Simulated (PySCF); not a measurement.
Gas-phase reaction: 2 GaNH₂ ⇌ GaH₃ + GaH + N₂

Computed with PySCF and rigid-rotor harmonic-oscillator thermochemistry at 1 bar. † marks an energy on the PBE0/def2-TZVP geometry and frequencies; other levels use their own. MP2 and CCSD(T) freeze the core. 6-31G* has spherical d functions here. All species are closed-shell singlets. B3LYP is the form with VWN-RPA correlation. Ga: all electrons, no relativistic terms. GaNH₂, GaH₃, GaH: computed as isolated molecules; such fragments, hydroxides, amides, oligomers or adducts are transient or little studied in the gas. MP2 isn't extrapolated to the basis-set limit. CCSD(T) isn't extrapolated to the basis-set limit.

```
level                ΔH°(298 K), kJ
-------------------  --------------
B3LYP/6-31G*                    146
B3LYP/def2-TZVP†                  ?
CCSD(T)/def2-TZVPP†             143
HF/6-31G*                        45
MP2/def2-SVP†                   107
MP2/def2-TZVPP†                 158
PBE/def2-SVP                      ?
PBE/def2-TZVP†                    ?
PBE0/def2-QZVP†                   ?
LDA/def2-TZVP†                  252
ωB97M-V/def2-TZVP†              160
```

**Question.** Complete the blanks.

**Answer.** 
- B3LYP/def2-TZVP†, ΔH°(298 K), kJ: 166
- PBE/def2-SVP, ΔH°(298 K), kJ: 179
- PBE/def2-TZVP†, ΔH°(298 K), kJ: 185
- PBE0/def2-QZVP†, ΔH°(298 K), kJ: 192
